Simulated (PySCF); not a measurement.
Gas-phase reaction: 2 B(CH3)3 → 2 B + 3 C2H4 + 6 H

Method: PySCF energies plus ideal-gas RRHO corrections (1 bar). † marks an energy on the PBE0/def2-TZVP geometry and frequencies; other levels use their own. MP2 freezes the core. Open shells (unrestricted): B (multiplicity 2, electronic degeneracy 6), H (multiplicity 2); the rest are closed-shell singlets. Spin-orbit splitting is ignored; it lowers the true energy and changes the entropy of B. Methyl groups turn as free rotors in B(CH3)3. MP2 isn't extrapolated to the basis-set limit; its ΔH°(298 K) is 2769.1 kJ in def2-SVP and 2811.9 kJ in def2-TZVPP. The harmonic model lacks anharmonicity and excited electronic states, which grow with temperature; levels with a mode under 35 cm⁻¹ are left out.

| level | ΔE electronic, kJ | ΔH°(298 K), kJ | ΔS°(298 K), J/K | ΔG°(800 K), kJ |
|---|---|---|---|---|
| MP2/def2-TZVPP† | 2955 | 2812 | 1017 | 1974 |
| PBE/def2-SVP | 3019 | 2880 | 1017 | 2043 |
| r2SCAN/def2-TZVP† | 3035 | 2892 | 1017 | 2054 |
| LDA/def2-TZVP† | 3343 | 3200 | 1017 | 2362 |
| ωB97M-V/def2-TZVP† | 3016 | 2873 | 1017 | 2035 |
ΔH° is lowest at MP2/def2-TZVPP† and highest at LDA/def2-TZVP†. No reference value is set beside these.
